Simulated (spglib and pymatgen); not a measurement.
A powder of Er2InCu2 is tetragonal.

Simulated powder pattern, Cu Kα, λ = 1.54184 Å (kinematic, ideal powder, no thermal factors, no anomalous dispersion; the 18 strongest lines at most, above 1 %, up to 2θ = 90°):

```
2θ (°)  I/Imax (%)
------  ----------
26.99           21
29.46           10
34.20           48
34.34           12
36.36          100
38.54           42
48.93           16
50.97           13
52.56          5.7
56.77          5.9
57.05           16
58.52           17
63.95           18
69.64           11
73.34          8.9
73.59          9.7
83.16          9.0
87.54          6.2
```

Question: Index the lines and give the lattice centring and cell parameters.

Answer: Centring P, a = 7.387 Å, b = 7.387 Å, c = 3.723 Å, α = 90.00°, β = 90.00°, γ = 90.00°. Lines: 26.99° (210), 29.46° (111), 34.20° (201), 34.34° (220), 36.36° (211), 38.54° (310), 48.93° (002), 50.97° (410), 52.56° (330), 56.77° (212), 57.05° (411), 58.52° (331), 63.95° (312), 69.64° (511), 73.34° (412), 73.59° (521), 83.16° (213), 87.54° (621). The structure behind the pattern has space group P4/mbm (No. 127); the lines alone need not fix it.

Coordinates from mp-1078738 of the Materials Project (computed, not measured). Analysis: spglib and pymatgen, 0.01 Å.
